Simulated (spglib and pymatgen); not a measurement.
Space group I4/mcm (No. 140); a = b = 8.0944 Å, c = 24.3818 Å, α = β = γ = 90.00°

| atom | site | symmetry | x | y | z |
|---|---|---|---|---|---|
| La | 8f | 4.. | 0.0000 | 0.0000 | 0.1043 |
| La | 16l | ..m | 0.3375 | 0.1625 | 0.1826 |
| Fe | 4d | m.mm | 0.0000 | 0.5000 | 0.0000 |
| Fe | 16k | m.. | 0.0672 | 0.2090 | 0.0000 |
| Fe | 16l | ..m | 0.3218 | 0.1782 | 0.0569 |
| Fe | 16l | ..m | 0.1130 | 0.3870 | 0.0902 |
| Sn | 4a | 422 | 0.0000 | 0.0000 | 0.2500 |

Do the factor-group analysis of the Γ-point phonons.

Point group 4/mmm, 40 atoms in the primitive cell, 120 modes. Γ = 9A1g + 7A2g + 5B1g + 8B2g + 14Eg + 5A1u + 10A2u + 8B1u + 4B2u + 18Eu. Acoustic: A2u + Eu. IR active: 9A2u + 17Eu. Raman active: 9A1g + 5B1g + 8B2g + 14Eg. Silent: 7A2g + 5A1u + 8B1u + 4B2u. (Labels as in phonopy's character tables, standard setting.)

The structure is the DFT-relaxed one (GGA, GGA+U or r2SCAN) of Materials Project entry mp-1198430. Worked out with spglib and pymatgen to 0.01 Å.
